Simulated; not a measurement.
A geometry relaxed with PBE0-D3(BJ)/def2-TZVP, charge 0, multiplicity 1:

```xyz
9

C      2.5227    -0.1082    -0.1661
C      1.3188    -0.0975    -0.1862
C     -0.0676    -0.0677    -0.1670
C     -1.2227    -0.2753    -0.7160
C     -1.2762     0.2917     0.6599
H      3.5868    -0.1216    -0.1578
H     -1.7876    -0.6165    -1.5667
H     -1.5237     1.3437     0.8017
H     -1.5504    -0.3487     1.4982
```

Question: Write the SMILES and the bond lengths and angles.

Answer: `C#CC1=CC1`
Bonds (Å): C1–C2 1.204, C1–H6 1.064, C2–C3 1.387, C3–C4 1.296, C3–C5 1.508, C4–C5 1.489, C4–H7 1.077, C5–H8 1.090, C5–H9 1.090. Angles (°): C2–C1–H6 179.4, C1–C2–C3 178.1, C2–C3–C4 151.9, C2–C3–C5 144.5, C4–C3–C5 63.6, C3–C4–C5 65.1, C3–C4–H7 148.6, C5–C4–H7 146.3, C3–C5–C4 51.2, C3–C5–H8 118.9, C3–C5–H9 118.9, C4–C5–H8 119.7, C4–C5–H9 119.7, H8–C5–H9 114.2.
